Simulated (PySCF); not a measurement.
Gas-phase reaction: 4 Ca + O2 + 2 H2O ⇌ 4 CaOH

Method: PySCF energies plus ideal-gas RRHO corrections (1 bar). Table values come from the NASA 1993 polynomials. † marks an energy on the PBE0/def2-TZVP geometry and frequencies; other levels use their own. CCSD(T) freezes the core. 6-31G* has spherical d functions here. Open shells (unrestricted): O2 (multiplicity 3), CaOH (multiplicity 2); the rest are closed-shell singlets. B3LYP is the form with VWN-RPA correlation. For Ca the outer core is correlated in a valence basis, which is rough. CCSD(T) isn't extrapolated to the basis-set limit; its ΔH°(298 K) is -823.5 kJ in def2-SVP and -830.0 kJ in def2-TZVPP. The harmonic model lacks anharmonicity and excited electronic states, which grow with temperature; levels with a mode under 35 cm⁻¹ are left out. The table's entry may be an old estimate for CaOH (not checked at source).

ΔH° and ΔS° at 298 K: table -1003 kJ, -260 J/K; B3LYP/6-31G* -576 kJ, -246 J/K; B3LYP/def2-TZVP† -970 kJ, -254 J/K; BLYP/def2-TZVP† -983 kJ, -254 J/K; CCSD(T)/def2-SVP† -824 kJ, -254 J/K.

Question: With the heat capacities included, give log10 K at 1000, 1200, 1600, 1800, 2000 K for each.

Answer: 
| T (K) | table | B3LYP/6-31G* | B3LYP/def2-TZVP† | BLYP/def2-TZVP† | CCSD(T)/def2-SVP† |
|---|---|---|---|---|---|
| 1000 | 39.1 | 17.7 | 37.8 | 38.5 | 30.2 |
| 1200 | 30.5 | 12.8 | 29.5 | 30.0 | 23.1 |
| 1600 | 19.7 | 6.8 | 19.1 | 19.5 | 14.3 |
| 1800 | 16.2 | 4.8 | 15.7 | 16.1 | 11.4 |
| 2000 | 13.3 | 3.2 | 12.9 | 13.3 | 9.1 |
Ten kJ in ΔG° is worth 0.52 decades in K at 1000 K and 0.26 at 2000 K. Holding ΔH° and ΔS° at their 298 K values would give 12.6 (table), 2.2 (B3LYP/6-31G*), 12.1 (B3LYP/def2-TZVP†) at 2000 K.
